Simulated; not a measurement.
What each level gives and costs: CsH (P1, 2 atoms in the cell)

```xyz
2
Lattice="3.8184 0.0000 0.0000 0.0000 3.8184 0.0000 0.0000 0.0000 3.8184" Properties=species:S:1:pos:R:3 pbc="T T T"
Cs     0.0671     0.0033    -0.0219
H      1.8421     1.9059     1.9311
```

Program: an electronic-structure code, default PAW files made with PBE; each row names its functional.

Base settings: basis.ecutwfc = 30.9 Ry; kpoints.mp_grid.grid = 5 5 5; hamiltonian.xc = hse06; hamiltonian.pseudopotentials = {kind: paw} (the program's default PAW files); scf.occupations.method = gaussian; scf.occupations.width = 0.0015 Ry.

Differences are taken from HSE06, a reference of convenience: it is no measurement, and no ranking of the functionals follows.

Core times come from one kind of shared machine and are given to one figure; runs under 30 s give none.

The starting cell comes from a database of computed structures (which also holds hypothetical and non-ambient phases and stackings), without a prior relaxation at this level. Its atoms were displaced at random from the sites of space group no. 221. The program's pressure includes its estimate of the finite-basis (Pulay) stress. Another mesh or the band path of this cell gives a smaller gap, so this value is not converged in the mesh.

```
level   gap on the mesh less reference (eV)  pressure less reference (GPa)  core time / reference (rough)
------  -----------------------------------  -----------------------------  -----------------------------
PBEsol                               -1.121                          -1.06                              –
PBE0                                  0.707                          -0.05                            0.9
HSE06                                 0.000                           0.00                              1
```

PBEsol ran in under 30 s, against roughly 300 s for HSE06.

Keys are those of the program.
